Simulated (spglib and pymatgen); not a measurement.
```
CELL_PARAMETERS angstrom
      4.84209     0.00000     0.00000
     -2.42105     4.19337     0.00000
      0.00000     0.00000     8.15438
ATOMIC_POSITIONS crystal
  Nb 0.66667 0.33333 0.43063
  Nb 0.33333 0.66667 0.56937
  Nb 0.33333 0.66667 0.93063
  Nb 0.66667 0.33333 0.06937
  Ga 0.00000 0.00000 0.50000
  Ga 0.00000 0.00000 0.00000
  Co 0.17255 0.34510 0.25000
  Co 0.82745 0.65490 0.75000
  Co 0.82745 0.17255 0.75000
  Co 0.17255 0.82745 0.25000
  Co 0.65490 0.82745 0.25000
  Co 0.34510 0.17255 0.75000
```

**Question.** Compute the reciprocal basis b1, b2, b3 (a_i·b_j = 2π δ_ij).

**Answer.** rows in 1/Å:
```
1.2976  0.7492  0.0000
0.0000  1.4984  0.0000
0.0000  0.0000  0.7705
```

Zone volume 1.498 Å⁻³.

**Question.** Reduce the Γ-centred 12×12×6 Monkhorst–Pack mesh by symmetry and time reversal: how many points are left?

**Answer.** 76 of 864.

**Question.** Give a standard band path and its points in this reciprocal basis.

**Answer.** One answer among several that fit: the path of Hinuma et al. (seekpath, lattice type hP2): Γ–M, M–K, K–Γ, Γ–A, A–L, L–H, H–A, L–M, H–K.

```json
[
 {"point": "Γ", "k1": "0.0000", "k2": "0.0000", "k3": "0.0000"},
 {"point": "M", "k1": "0.5000", "k2": "0.0000", "k3": "0.0000"},
 {"point": "K", "k1": "0.3333", "k2": "0.3333", "k3": "0.0000"},
 {"point": "A", "k1": "0.0000", "k2": "0.0000", "k3": "0.5000"},
 {"point": "L", "k1": "0.5000", "k2": "0.0000", "k3": "0.5000"},
 {"point": "H", "k1": "0.3333", "k2": "0.3333", "k3": "0.5000"}
]
```

The structure is the DFT-relaxed one (GGA, GGA+U or r2SCAN) of Materials Project entry mp-1220716. Worked out with spglib and pymatgen to 0.01 Å.
